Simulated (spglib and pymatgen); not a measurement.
# ZnAu3 in Cmce

Space group Cmce (No. 64); a = 16.7487 Å, b = 5.6520 Å, c = 5.6327 Å, α = β = γ = 90.00°

| atom | site | symmetry | x | y | z |
|---|---|---|---|---|---|
| Zn | 8d | 2.. | 0.3635 | 0.0000 | 0.0000 |
| Au | 8f | m.. | 0.0000 | 0.1800 | 0.3191 |
| Au | 8d | 2.. | 0.1189 | 0.0000 | 0.0000 |
| Au | 8e | .2. | 0.2500 | 0.2531 | 0.2500 |

Question: What layers does a cut along (001) meet, and what is the surface unit cell?

Answer: Surface mesh 5.652 Å × 8.838 Å, angle 108.6°, area 47.33 Å². The stacking repeats (up to a lateral shift) every 5.633 Å. Layers (atoms within 0.1 Å grouped), per mesh:

| layer | height (Å) | atoms | gap to next (Å) |
|---|---|---|---|
| 1 | 0.00 | Au2 Zn2 | 1.02 |
| 2 | 1.02 | Au | 0.39 |
| 3 | 1.41 | Au2 | 0.39 |
| 4 | 1.80 | Au | 1.02 |
| 5 | 2.82 | Au2 Zn2 | 1.02 |
| 6 | 3.84 | Au | 0.39 |
| 7 | 4.22 | Au2 | 0.39 |
| 8 | 4.61 | Au | 1.02 |

Structure: Materials Project mp-1755, relaxed with DFT. (spglib and pymatgen; tolerance 0.01 Å.)
